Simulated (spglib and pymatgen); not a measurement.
Space group I4/mcm (No. 140); a = 7.623 Å, b = 7.623 Å, c = 6.340 Å, α = 90.00°, β = 90.00°, γ = 90.00°

```tsv
atom	site	symmetry	x	y	z
Na	4a	422	0.0000	0.0000	0.2500
Al	4b	-42m	0.0000	0.5000	0.2500
Se	8h	m.2m	0.3317	0.1683	0.0000
```

Question: List all atoms of the conventional cell.

Answer: 16 atoms, in fractional coordinates:

```tsv
atom	x	y	z
Na	0.0000	0.0000	0.2500
Na	0.0000	0.0000	0.7500
Na	0.5000	0.5000	0.2500
Na	0.5000	0.5000	0.7500
Al	0.0000	0.5000	0.2500
Al	0.0000	0.5000	0.7500
Al	0.5000	0.0000	0.2500
Al	0.5000	0.0000	0.7500
Se	0.1683	0.3317	0.5000
Se	0.1683	0.6683	0.0000
Se	0.3317	0.1683	0.0000
Se	0.3317	0.8317	0.5000
Se	0.6683	0.1683	0.5000
Se	0.6683	0.8317	0.0000
Se	0.8317	0.3317	0.0000
Se	0.8317	0.6683	0.5000
```

Structure: Materials Project mp-10166, relaxed with DFT. Analysis: spglib and pymatgen, 0.01 Å.
